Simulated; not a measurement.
**MgO (honeycomb monolayer): converging the G0W0 gap**

How do accuracy and time trade against each other in G0W0 on MgO (honeycomb monolayer)?

Main program and level: unnamed code; G0W0 on PBEsol, plane waves, PAW.

## 1. Starting point

The cell holds 2 atoms: 1 Mg and 1 O. Its edges and angles: a = 3.276 Å, b = 3.276 Å, c = 23.200 Å, α = 90.0°, β = 90.0°, γ = 120.0°. Vacuum lies along c.

The structure was relaxed with PBEsol-D3(BJ). The runs that relaxed it are not among those shown. The default PAW set here is soft_2. Its files were made with PBE. The Coulomb interaction is cut off across the vacuum.

## 2. 128 empty bands, screening to 41 eV

G0W0 replaces the xc potential by the self-energy, built once from these orbitals. Only a window of levels is corrected, while the sums run over the empty bands that the input names.

The input, input.yaml:

```yaml
crystal:
  lattice:
    - [3.2759361745, 0.0, 0.0]
    - [-1.6379680872, 2.8370439483, 0.0]
    - [0.0, 0.0, 23.2]
  atoms:
    - { symbol: Mg, position: [0.3333333333, 0.6666666667, 0.5] }
    - { symbol: O, position: [0.6666666667, 0.3333333333, 0.5] }
  periodic: [true, true, false]
kpoints:
  mp_grid: { grid: [6, 6, 1] }
hamiltonian:
  xc: pbesol
scf:
  occupations: { method: fixed }
gw:
  n_empty_bands: 128
  ecut_chi: 41
  qp_bands: [v2, c2]
  qp_kpoints: band_edges
  screening: { model: contour_deformation }
```

Launch:

```bash
> dft run input.yaml --threads 4 --pin off --max-ram 17510MiB --backend cpu --events-out ev --progress --plain --runs-dir out
```

Numbers of over 12 decimals in the logs are rounded to 6 here.

Log:

```text
Engine: dft, aarch64-unknown-linux-gnu
Pseudopotentials: kind: paw
Pseudopotential: Mg, paw, valence charge 10, recommended cutoff 420 eV (normal), Mg.paw
Pseudopotential: O, paw, valence charge 6, recommended cutoff 420 eV (normal), O.paw
Functional definition: PBEsol
  exchange = pbesol_x
  correlation = pbesol_c
Crystal: 2 atoms, lattice volume = 215.620 Å³
Basis set: ecut = 420 eV, 4313 PW (Γ)
Bands: 12, of which v1, the nominal top of the filled ones, is band 8 counted from 1 (7 counted from 0)
Symmetry: 12 space group operations
Space group: P-6m2 (ITA 187), of the structure as read, at distance tolerance 6.0e-5 Å
k-points: 7 of 36 (time reversal used)
Non-local potential: Mg, projectors of the file, l = 0: 3, l = 1: 2, l = 2: 1
Non-local potential: O, projectors of the file, l = 0: 2, l = 1: 2, l = 2: 1
PAW form: soft (Blöchl's): semilocal exchange-correlation on the pseudo side does not see the compensation charge
PAW frozen core: Mg, regenerated for the run's functional, and the local potential with it (the file was generated under x = pbe(κ = 0.804, μ = 0.219515), c = pbe(β = 0.066725))
PAW frozen core: O, regenerated for the run's functional, and the local potential with it (the file was generated under x = pbe(κ = 0.804, μ = 0.219515), c = pbe(β = 0.066725))
PAW one-centre angular grid: Mg, 110 points (default); XC on 64 Gauss nodes
PAW one-centre angular grid: O, 110 points (default); XC on 64 Gauss nodes
Initial density: superposition of atomic densities (neutral atoms: chi_scale 0, normalization atom), corrected by the library's trained network
Initial wavefunctions: pseudopotential atomic-orbital guess
Functional: x = pbesol(κ = 0.804, μ = 0.123457), c = pbesol(β = 0.046)
SCF iter   1: F=—  HF=-2474.756251 eV  |F-HF|=—  |Δ(HF+E_count)|=         —  Δρ=4.00e-3  dr2=3.28e-2  ethr=1.77e-3  ⟨swp⟩=5.1  Hψ=447  notcnv=0  defer=14
preconditioner: auto → none  [insulator: Δε(μ)=3.341 eV  Ē_g=11.597 eV  n_scr=12 (ndim 8)  ℏωp=7.2 eV  f_vac=0.818  ε∞_Penn≈1.4]
SCF iter   2: F=—  HF=-2474.753004 eV  |F-HF|=—  |Δ(HF+E_count)|=   3.25e-3  Δρ=3.06e-3  dr2=1.66e-2  ethr=2.05e-4  ⟨swp⟩=2.4  Hψ=188  notcnv=0  defer=14
SCF iter   3: F=—  HF=-2474.749283 eV  |F-HF|=—  |Δ(HF+E_count)|=   3.72e-3  Δρ=5.10e-4  dr2=4.50e-4  ethr=1.03e-4  ⟨swp⟩=2.0  Hψ=127  notcnv=0  defer=14
SCF iter   4: F=—  HF=-2474.750093 eV  |F-HF|=—  |Δ(HF+E_count)|=   8.10e-4  Δρ=2.41e-4  dr2=1.02e-4  ethr=2.81e-6  ⟨swp⟩=5.0  Hψ=202  notcnv=0  defer=14
SCF iter   5: F=—  HF=-2474.750242 eV  |F-HF|=—  |Δ(HF+E_count)|=   1.49e-4  Δρ=1.72e-5  dr2=8.93e-7  ethr=6.34e-7  ⟨swp⟩=3.1  Hψ=141  notcnv=0  defer=14
SCF iter   6: F=—  HF=-2474.750251 eV  |F-HF|=—  |Δ(HF+E_count)|=   9.22e-6  Δρ=8.14e-6  dr2=1.09e-7  ethr=6.25e-10  ⟨swp⟩=10.6  Hψ=501  notcnv=0
SCF iter   7: F=-2474.750251 eV  HF=-2474.750251 eV  |F-HF|=5.15e-9  |Δ(HF+E_count)|=   1.23e-7  Δρ=2.30e-6  dr2=7.61e-9  ethr=6.25e-10  ⟨swp⟩=4.6  Hψ=281  notcnv=0
SCF 1 converged in 7 iterations: F = -2474.750251 eV  dr2 = 7.61e-9
  greatest PAW one-centre occupation: 1.000 electrons in one spin orbital (limit 2), on the Mg atom at site 0 (counted from 0), in its partial waves of l = 1
NSCF: frozen V_eff on 7 k-points
G₀W₀ screening: q 1/7
[... further progress lines ...]
SCF converged after 7 iterations
Free energy (F): -2474.750251 eV
Harris-Foulkes:  -2474.750251 eV  (|F-HF|=5.15e-9)
Internal energy: -2474.750251 eV  (E = F + TS)
E sigma→0 (E₀):  -2474.750251 eV
Fermi energy:    -5.634647 eV
--- Per-component energies (eV) ---
  E_band       = -499.562854
  E_kinetic    = 252.168465
  E_local      = -15090.769947  (includes V_loc(G=0)·N_el)
  E_nonlocal   = 144.218009
  E_hartree    = 7193.546747
  E_xc         = -102.215664
  E_vxc        = -131.542330  (∫ρ·V_xc dr)
  E_paw        = -432.834890  (= ΣΔE_a)
  E_vpaw       = -60.734723  (= ΣTr[D̂ρ^β])
  E_aug_tail   = 0.002476  (compensation charges beyond the density's cutoff)
  E_ewald      = 5561.040401
  E_core_change = 0.094150  (= ΣΔE_core)
  E_smearing   = -0.000000  (= −TS)
  E_closure    = 0.000000  (closes the sum)
  Σ components = -2474.750251   (vs F -2474.750251, Δ=0.00e0)
--- Band table (eV; the first three rows and the last of 7) ---
  k-point 0: bands = [... 4 lower, -20.9064, -6.6062, -5.9448, -5.9448, -2.1477, -0.4599 (-0.4644°), 0.2259, 0.6288]
  k-point 1: bands = [... 4 lower, -20.7929, -6.6021, -6.4107, -6.0029, -1.3737 (-1.3738°), -0.0544 (-0.0569°), 0.7765, 1.0959]
  k-point 2: bands = [... 4 lower, -20.5578, -7.5790, -6.1151, -5.9808, 0.3206 (0.3206°), 1.0298 (1.0295°), 2.3501, 2.4994]
  k-point 6: bands = [... 4 lower, -20.3784, -7.3347, -7.2265, -5.6346, 3.1828, 3.5735, 3.5784, 3.9073]
  ° read free of the cell's end (the report's vacuum.weakly_bound_levels)
--- G₀W₀: contour deformation, 6 samples at zero and on the imaginary axis and 3 off it, 36 q-points, 128 empty bands' worth ---
  eigenvalues of the whole cell's RPA ε∞ on this k-mesh (on a slab, of 1 + 4πα/V) = 1.0918, 1.2445, 1.2445; static W/v taken at q = 0 is 0.873455
  gw.qp_kpoints: band_edges: 7 of 7 stored k-points solved, in 1 pass; an edge of the gap read off the rows below is read off those points alone
  `?` marks the rows in doubt; gw_qp.tsv's column doubts and the gw_qp event give each row's grounds
    ik  band        ε_KS         Σx   Σc(E_QP)       V_xc       Z   E_QP_lin       E_QP  E_QP is
     0     7     -5.9448   -25.8529     4.1454   -19.9620  0.7749    -7.7607    -7.6904  root
     0     8     -5.9448   -25.8529     4.1454   -19.9620  0.7749    -7.7607    -7.6904  root
     0     9     -2.1477    -3.3646    -1.7822    -6.3759  0.8914    -0.9029    -0.9186  root
     0    10     -0.4599    -2.1548    -0.7542    -3.6726  0.9209     0.3088     0.3037  root
     1     7     -6.4107   -21.8386     3.7070   -16.0989  0.7732    -8.5649    -8.4434  root ?
     1     8     -6.0029   -25.8309     4.1546   -19.9057  0.7743    -7.8474    -7.7736  root
     1     9     -1.3737    -3.7929    -1.6293    -6.6800  0.8870    -0.0982    -0.1160  root
     1    10     -0.0544    -2.3048    -0.8845    -4.0400  0.9132     0.8037     0.7964  root
     2     7     -6.1151   -25.7910     4.1714   -19.8032  0.7731    -8.0119    -7.9315  root
     2     8     -5.9808   -23.0168     3.7944   -17.2729  0.7745    -8.0337    -7.9303  root ?
     2     9      0.3206    -3.4504    -1.7312    -6.4999  0.8796     1.6654     1.6389  root
     2    10      1.0298    -2.4166    -1.3736    -4.8675  0.8901     2.1248     2.1070  root
     3     7     -6.1691   -25.7721     4.1786   -19.7561  0.7726    -8.0899    -8.0065  root
     3     8     -5.7420   -23.7790     3.8596   -18.0223  0.7746    -7.7312    -7.6392  root
     3     9      2.0246    -1.8287    -2.0340    -5.1289  0.8744     3.3159     3.2907  root
     3    10      2.2901    -2.9105    -2.2679    -6.6627  0.8667     3.8202     3.7744  root
     4     7     -6.2182   -25.5666     4.1653   -19.5787  0.7720    -8.1240    -8.0408  root
     4     8     -6.0955   -22.6753     3.7674   -16.9357  0.7742    -8.1770    -8.0677  root ?
     4     9     -0.1704    -3.6059    -1.6480    -6.5483  0.8823     1.1470     1.1240  root
     4    10      0.6993    -2.4447    -1.1926    -4.6451  0.8978     1.7212     1.7071  root
     5     7     -6.5195   -25.1429     4.1725   -19.0921  0.7688    -8.4916    -8.3978  root
     5     8     -5.7500   -23.7251     3.8512   -17.9743  0.7748    -7.7420    -7.6497  root
     5     9      1.7983    -3.4458    -1.9298    -6.7625  0.8653     3.2297     3.1852  root
     5    10      1.9698    -2.0929    -1.8191    -5.1216  0.8735     3.1980     3.1794  root
     6     7     -7.2265   -24.2185     4.2371   -18.0787  0.7583    -9.2452    -9.1292  root ?
     6     8     -5.6346   -24.0820     3.8791   -18.3302  0.7749    -7.5947    -7.5073  root
     6     9      3.1828    -2.0787    -2.2690    -5.6786  0.8589     4.5475     4.5137  root
     6    10      3.5735    -3.7548    -2.3765    -7.6456  0.8340     5.1481     5.0878  root
```

It took 13 s on 4 threads of Arm Neoverse V1, shared host; peak memory 0.87 GiB.

In the SCF lines HF is the Harris–Foulkes energy and dr2 the Hartree energy of the density residual, in eV; the loop may stop once dr2 is under the threshold and the program's other checks hold. Hψ counts applications of the Hamiltonian.

This step gave:

```yaml
bands_summed: 136
plane_waves_in_the_screening_matrix: 127
q_points_in_the_mesh: 36
g0w0_gap_on_the_mesh: 6.589 eV
k_of_the_valence_top: 0.3333, 0.3333, 0
k_of_the_conduction_bottom: 0, 0, 0
starting_gap_on_the_mesh: 3.487 eV
z_at_the_valence_top: 0.7749
z_at_the_conduction_bottom: 0.8914
least_direct_g0w0_gap_on_the_computed_points: 6.772 eV
```

The gap on the mesh goes from 3.49 eV to 6.59 eV, a correction of +3.10 eV. Between the two edge states, bare exchange in place of the xc potential would open the gap by 8.76 eV, and correlation takes back 5.66 eV.

## 3. 318 empty bands, screening to 75 eV

Bands and screening cutoff are moved together, since each hides the error of the other.

Edit input.yaml of step 2 so:

```diff
@@ -15,5 +15,6 @@
   occupations: { method: fixed }
+  convergence: { dr2_threshold: 1.0e-10 }
 gw:
-  n_empty_bands: 128
-  ecut_chi: 41
+  n_empty_bands: 318
+  ecut_chi: 75.0
   qp_bands: [v2, c2]
```

Log:

```text
[...]
Crystal: 2 atoms, lattice volume = 215.620 Å³
Basis set: ecut = 420 eV, 4313 PW (Γ)
Bands: 12, of which v1, the nominal top of the filled ones, is band 8 counted from 1 (7 counted from 0)
[... 1 set-up line left out ...]
[...]
k-points: 7 of 36 (time reversal used)
[...]
SCF iter   1: F=—  HF=-2474.756251 eV  |F-HF|=—  |Δ(HF+E_count)|=         —  Δρ=4.00e-3  dr2=3.28e-2  ethr=1.77e-3  ⟨swp⟩=5.1  Hψ=447  notcnv=0  defer=14
[...]
SCF iter   9: F=-2474.750251 eV  HF=-2474.750251 eV  |F-HF|=5.46e-12  |Δ(HF+E_count)|=  1.25e-10  Δρ=1.01e-7  dr2=1.31e-11  ethr=1.00e-12  ⟨swp⟩=10.4  Hψ=451  notcnv=0
SCF 1 converged in 9 iterations: F = -2474.750251 eV  dr2 = 1.31e-11
[...]
NSCF: frozen V_eff on 7 k-points
G₀W₀ screening: q 1/7
[... further progress lines ...]
SCF converged after 9 iterations
Free energy (F): -2474.750251 eV
[...]
Internal energy: -2474.750251 eV  (E = F + TS)
E sigma→0 (E₀):  -2474.750251 eV
Fermi energy:    -5.634664 eV
[...]
--- Band table (eV; the first three rows and the last of 7) ---
  k-point 0: bands = [... 4 lower, -20.9064, -6.6061, -5.9448, -5.9448, -2.1476, -0.4601 (-0.4645°), 0.2258, 0.6288]
  k-point 1: bands = [... 4 lower, -20.7929, -6.6021, -6.4107, -6.0030, -1.3737 (-1.3737°), -0.0545 (-0.0570°), 0.7763, 1.0959]
  k-point 2: bands = [... 4 lower, -20.5578, -7.5790, -6.1151, -5.9808, 0.3206 (0.3206°), 1.0297 (1.0295°), 2.3500, 2.4994]
  k-point 6: bands = [... 4 lower, -20.3784, -7.3347, -7.2265, -5.6347, 3.1829, 3.5736, 3.5785, 3.9073]
  ° read free of the cell's end (the report's vacuum.weakly_bound_levels)
[...]
bands read: the sum over 326 bands ends inside a degenerate multiplet in 1 slot, whose members it reads at an even weight; the widest, k=0: bands 326 to 327 (counted from 1) at 1/2 each
[...]
0     7     -5.9448   -25.8530     4.0708   -19.9620  0.7683    -7.8399    -7.7651  root
     0     8     -5.9448   -25.8530     4.0708   -19.9620  0.7683    -7.8399    -7.7651  root
     0     9     -2.1476    -3.3645    -1.8079    -6.3757  0.8904    -0.9300    -0.9443  root
     0    10     -0.4601    -2.1544    -0.7693    -3.6722  0.9199     0.2932     0.2885  root
     1     7     -6.4107   -21.8387     3.6698   -16.0989  0.7669    -8.6055    -8.4806  root ?
     1     8     -6.0030   -25.8309     4.0841   -19.9057  0.7678    -7.9222    -7.8442  root
     1     9     -1.3737    -3.7927    -1.6605    -6.6798  0.8856    -0.1309    -0.1472  root
     1    10     -0.0545    -2.3044    -0.9038    -4.0396  0.9122     0.7836     0.7768  root
     2     7     -6.1151   -25.7911     4.1092   -19.8032  0.7669    -8.0780    -7.9938  root
     2     8     -5.9808   -23.0169     3.7544   -17.2730  0.7671    -8.0775    -7.9704  root ?
[...]
4     8     -6.0955   -22.6754     3.7285   -16.9358  0.7672    -8.2199    -8.1066  root ?
[...]
5    10      1.9698    -2.0928    -1.8736    -5.1214  0.8739     3.1422     3.1248  root
     6     7     -7.2265   -24.2186     4.1656   -18.0788  0.7544    -9.3244    -9.2007  root ?
     6     8     -5.6347   -24.0821     3.8359   -18.3303  0.7666    -7.6412    -7.5505  root
     6     9      3.1829    -2.0786    -2.3429    -5.6785  0.8585     4.4685     4.4398  root
     6    10      3.5736    -3.7548    -2.4583    -7.6455  0.8316     5.0576     5.0059  root
```

Elapsed: 63 s, on 4 threads; peak memory 2.1 GiB.

This step gave:

- bands summed: 326
- plane waves in the screening matrix: 315
- q-points in the mesh: 36
- G0W0 gap on the mesh: 6.606 eV
- k of the valence top: 0.3333, 0.3333, 0
- k of the conduction bottom: 0, 0, 0
- starting gap on the mesh: 3.487 eV
- Z at the valence top: 0.7666
- Z at the conduction bottom: 0.8904
- least direct G0W0 gap on the computed points: 6.821 eV

Against the run with 6×6×1 mesh, 128 empty bands, screening to 41 eV, the gap moves by +0.017 eV.

## 4. The runs together

Times are wall times on 4 threads of Arm Neoverse V1, shared host, good to a factor of about two.

```tsv
mesh	files	frequency	bands summed	cutoff (eV)	start (eV)	G0W0 (eV)	time	host memory (GiB)
6×6×1	default PAW	contour deformation	136	41	3.487	6.589	13 s	0.87
6×6×1	default PAW	contour deformation	326	75	3.487	6.606	63 s	2.1
```

How the two edges are built up, in eV (the quasiparticle level is the starting level plus Σx plus Σc less Vxc):

```tsv
run	edge	start	Σx	Σc	Vxc	Z	QP
136 bands	valence top	-5.63	-24.08	3.88	-18.33	0.77	-7.51
136 bands	conduction bottom	-2.15	-3.36	-1.78	-6.38	0.89	-0.92
326 bands	valence top	-5.63	-24.08	3.84	-18.33	0.77	-7.55
326 bands	conduction bottom	-2.15	-3.36	-1.81	-6.38	0.89	-0.94
```

## 5. What came out

```json
{"136 bands, 41 eV": "6.589 eV", "326 bands, 75 eV": "6.606 eV", "estimated limit in bands and cutoff": "6.62 eV", "mesh and start": "6×6×1, PBEsol"}
```

A line in one over the bands through the two rungs gives 6.62 eV, +0.01 eV from the top rung; with two points alone it is an unchecked estimate. The rungs stand 0.03 eV (136 bands) and 0.01 eV (326 bands) from it. From 136 to 326 bands the gap moves by +0.02 eV while the time grows 4.9-fold. Σc changes by −0.04 eV at the valence top and −0.03 eV at the conduction bottom, so the levels themselves move more than the gap between them. The mesh in the plane is coarse for a sheet; gap and any exciton binding can still move on denser ones.

[Paths, hosts, dates, memory and timing lines, banners, echoed tables and standing remarks are left out of the program output.]

[Logs are printed without paths, hosts, clocks, repeated set-up lines and the standing remarks that a program may print on its own settings, such as how far it seeks lower states.]

[Runs of the session that timed out or met a known fault of the program may be left out.]

[Cells called generated may have been cut or substituted from an entry of the Crystallography Open Database or the Materials Project.]

[Hosts, paths, dates, database ids (printed as entryN), source tags and the programs' standing remarks are cut or masked in the printed files.]
